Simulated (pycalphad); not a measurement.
An equivalent pycalphad script:

```python
from pycalphad import Database, equilibrium, calculate, variables as v
import numpy as np
db = Database('COST507.tdb')
comps = ['W', 'AL', 'VA']
phases = ['AL12W', 'AL2W', 'AL4W', 'AL5W', 'AL77W23', 'AL7W3', 'BCC_A2', 'FCC_A1', 'LIQUID']
eq = equilibrium(db, comps, phases, {v.X('AL'): 0.1195, v.T: np.arange(3050, 499, -100), v.P: 101325, v.N: 1}, output=['HM', 'SM'])
```

All values are pycalphad results on the COST 507 light-alloy database (1999) (1 atm), not direct measurements. No gas phase is included, though pure Al would boil below 3050 K. The data set is of 1999 and partly superseded. Amounts are mole fractions of atoms. Kinetics are ignored, which matters at the lower temperatures.

Results at three of the temperatures:

```
T = 2850.00 K, P = 101325 Pa, N = 1 mol of atoms
G = -200602 J/mol, H = 78881 J/mol, S = 98.06 J/(mol K)  (SER reference)
chemical potentials (J/mol): W -197874, Al -220707
phase             fraction       x(W)      x(Al)
BCC_A2              0.8768     0.9498     0.0502
LIQUID              0.1232     0.3875     0.6125
```

```
T = 2350.00 K, P = 101325 Pa, N = 1 mol of atoms
G = -153370 J/mol, H = 59999 J/mol, S = 90.80 J/(mol K)  (SER reference)
chemical potentials (J/mol): W -151520, Al -167003
phase             fraction       x(W)      x(Al)
BCC_A2              0.9178     0.9329     0.0671
LIQUID              0.0822     0.2955     0.7045
```

```
T = 1350.00 K, P = 101325 Pa, N = 1 mol of atoms
G = -70992 J/mol, H = 27588 J/mol, S = 73.02 J/(mol K)  (SER reference)
chemical potentials (J/mol): W -70249, Al -76465
phase             fraction       x(W)      x(Al)
BCC_A2              1.0000     0.8805     0.1195
```

Changes of the phase set, refined by bisection:

```json
[
 {"T (K)": "1925.6", "phases above": "bcc + liquid", "phases below": "AL2W + bcc"},
 {"T (K)": "1753.9", "phases above": "AL2W + bcc", "phases below": "bcc"},
 {"T (K)": "1326.8", "phases above": "bcc", "phases below": "AL4W + bcc"}
]
```

Database names, with the compositions (at.%) that they take in these runs: AL2W: Al 67 W 33; AL4W: Al 80 W 20. BCC_A2 is bcc.
